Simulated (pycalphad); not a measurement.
**Effect of Mn content in Cr-Mn**

All values are pycalphad results on the COST 507 light-alloy database (1999) (1 atm), not direct measurements. The data set is of 1999 and partly superseded. Amounts are mole fractions of atoms. Diffusion is slow at the low end, where real alloys seldom reach equilibrium.

| alloy | liquidus (K) | first solid | solidus (K) | phases at 850 K |
|---|---|---|---|---|
| Cr-8.676Mn (wt.%) | 2122 | BCC_A2 | 2081 | BCC_A2 1.00 |
| Cr-17.27Mn (wt.%) | 2070 | BCC_A2 | 1988 | BCC_A2 1.00 |
| Cr-25.79Mn (wt.%) | 2021 | BCC_A2 | 1903 | BCC_A2 1.00 |
| Cr-34.23Mn (wt.%) | 1972 | BCC_A2 | 1829 | BCC_A2 0.90, CR3MN5 0.10 |
| Cr-50.88Mn (wt.%) | 1864 | BCC_A2 | 1711 | CR3MN5 0.60, BCC_A2 0.40 |

Database names, with the compositions (at.%) that they take in these runs: CR3MN5: Mn 62 Cr 38. BCC_A2 is bcc.
